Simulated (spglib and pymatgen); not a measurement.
TiMnCr in Amm2

Space group Amm2 (No. 38); a = 7.532 Å, b = 5.002 Å, c = 8.790 Å, α = 90.00°, β = 90.00°, γ = 90.00°

```
atom  site  symmetry       x       y       z
----  ----  --------  ------  ------  ------
Ti      4c       .m.  0.1895  0.0000  0.6668
Ti      4c       .m.  0.3122  0.0000  0.3339
Mn      2a       mm2  0.0000  0.0000  0.1692
Mn      4e       m..  0.5000  0.2546  0.0854
Mn      2b       mm2  0.5000  0.5000  0.3301
Cr      4c       .m.  0.2474  0.0000  0.9996
Cr      4d       m..  0.0000  0.2415  0.4147
```

Task: What layers does a cut along (011) meet, and what is the surface unit cell?

Result: Surface mesh 5.057 Å × 7.532 Å, angle 90.0°, area 38.09 Å². The stacking repeats (up to a lateral shift) every 4.348 Å. Layers (atoms within 0.1 Å grouped), per mesh:

| layer | height (Å) | atoms | gap to next (Å) |
|---|---|---|---|
| 1 | 0.03 | Cr Ti2 | 0.73 |
| 2 | 0.76 | Mn2 | 0.74 |
| 3 | 1.49 | Cr2 | 0.75 |
| 4 | 2.24 | Mn Cr | 0.72 |
| 5 | 2.96 | Ti2 Mn | 1.42 |

Coordinates from mp-1216946 of the Materials Project (computed, not measured). (spglib and pymatgen; tolerance 0.01 Å.)
